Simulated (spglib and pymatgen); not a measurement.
## CsCoNiF6: a form to analyse

Space group Imma (No. 74); a = 7.3638 Å, b = 7.4065 Å, c = 10.3833 Å, α = β = γ = 90.00°

| atom | site | symmetry | x | y | z |
|---|---|---|---|---|---|
| Cs | 4e | mm2 | 0.0000 | 0.2500 | 0.3779 |
| Co | 4a | 2/m.. | 0.0000 | 0.0000 | 0.0000 |
| Ni | 4d | .2/m. | 0.2500 | 0.2500 | 0.7500 |
| F | 4e | mm2 | 0.0000 | 0.2500 | 0.0685 |
| F | 4e | mm2 | 0.0000 | 0.2500 | 0.6770 |
| F | 16j | 1 | 0.1892 | 0.5493 | 0.1203 |

Question: List the strongest reflections for Mo Kα radiation (λ = 0.71073 Å).

Answer: Simulated powder pattern, Mo Kα, λ = 0.71073 Å (kinematic, ideal powder, no thermal factors, no anomalous dispersion; the 30 strongest lines at most, above 1 %, up to 2θ = 45°):

| 2θ (°) | I/Imax (%) | hkl |
|---|---|---|
| 11.01 | 15 | (020) |
| 11.08 | 77 | (112)+(200) |
| 12.95 | 100 | (121) |
| 12.99 | 92 | (211) |
| 13.01 | 51 | (013) |
| 13.03 | 44 | (103) |
| 13.54 | 26 | (022) |
| 13.59 | 28 | (202) |
| 19.25 | 12 | (312)+(024) |
| 20.35 | 15 | (231) |
| 20.37 | 29 | (033) |
| 20.39 | 12 | (321) |
| 20.45 | 25 | (303) |
| 22.13 | 22 | (040) |
| 22.26 | 99 | (224)+(400) |
| 24.87 | 15 | (332) |
| 24.99 | 14 | (116) |
| 25.76 | 15 | (143) |
| 25.87 | 18 | (413) |
| 25.91 | 9.8 | (305) |
| 29.59 | 18 | (424)+(136) |
| 30.24 | 11 | (251) |
| 30.31 | 11 | (343) |
| 30.35 | 11 | (433) |
| 30.37 | 11 | (521) |
| 30.44 | 9.2 | (127) |
| 30.46 | 12 | (217) |
| 31.59 | 12 | (440) |
| 33.66 | 11 | (336)+(600) |
| 39.07 | 12 | (624)+(048) |

Structure: Materials Project mp-1228915, relaxed with DFT. Worked out with spglib and pymatgen to 0.01 Å.
